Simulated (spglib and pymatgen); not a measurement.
This cell was written in a non-standard basis with a shifted origin.

```yaml
crystal:
  lattice:
    - [-10.60629, -4.05788, -13.66680]
    - [10.60629, 4.05788, 0.00000]
    - [10.60629, 0.00000, -13.66680]
  atoms:
    - { symbol: Cu, position: [0.66785, 0.75320, 0.89265] }
    - { symbol: Cu, position: [0.63795, 0.22330, 0.42255] }
    - { symbol: Cu, position: [0.11141, 0.19676, 0.39265] }
    - { symbol: Cu, position: [0.08151, 0.66686, 0.92255] }
    - { symbol: Ho, position: [0.39098, 0.97633, 0.13570] }
    - { symbol: Ho, position: [0.84718, 0.93253, 0.17950] }
    - { symbol: Ho, position: [0.35838, 0.44373, 0.67950] }
    - { symbol: Ho, position: [0.90218, 0.48753, 0.63570] }
    - { symbol: Pb, position: [0.34213, 0.42748, 0.93410] }
    - { symbol: Pb, position: [0.40723, 0.99258, 0.88110] }
    - { symbol: Pb, position: [0.35423, 0.43958, 0.43410] }
    - { symbol: Pb, position: [0.39513, 0.98048, 0.38110] }
    - { symbol: Se, position: [0.68655, 0.77190, 0.42622] }
    - { symbol: Se, position: [0.06281, 0.64816, 0.38898] }
    - { symbol: Se, position: [0.14488, 0.73023, 0.74511] }
    - { symbol: Se, position: [0.92946, 0.51481, 0.24511] }
    - { symbol: Se, position: [0.96471, 0.05006, 0.70256] }
    - { symbol: Se, position: [0.19473, 0.28008, 0.20256] }
    - { symbol: Se, position: [0.02557, 0.11092, 0.92622] }
    - { symbol: Se, position: [0.81990, 0.90525, 0.57009] }
    - { symbol: Se, position: [0.78465, 0.37000, 0.11264] }
    - { symbol: Se, position: [0.55463, 0.13998, 0.61264] }
    - { symbol: Se, position: [0.60448, 0.68983, 0.07009] }
    - { symbol: Se, position: [0.72379, 0.30914, 0.88898] }
```

Find the space group, the conventional cell and the occupied Wyckoff positions.

Orthorhombic, point group mmm, Pearson symbol oP24; the primitive cell holds 24 atoms. Sites, in one of the equivalent choices of origin:

Space group Pnma (No. 62); a = 10.606 Å, b = 4.058 Å, c = 13.667 Å, α = β = γ = 90.00°

```
atom  site  symmetry       x       y       z
----  ----  --------  ------  ------  ------
Ho      4c       .m.  0.0219  0.2500  0.2444
Cu      4c       .m.  0.2350  0.2500  0.7218
Pb      4c       .m.  0.2765  0.2500  0.0061
Se      4c       .m.  0.0450  0.2500  0.6150
Se      4c       .m.  0.0875  0.7500  0.1077
Se      4c       .m.  0.2686  0.2500  0.3305
```

Structure: Materials Project mp-6244, relaxed with DFT. Worked out with spglib and pymatgen to 0.01 Å.
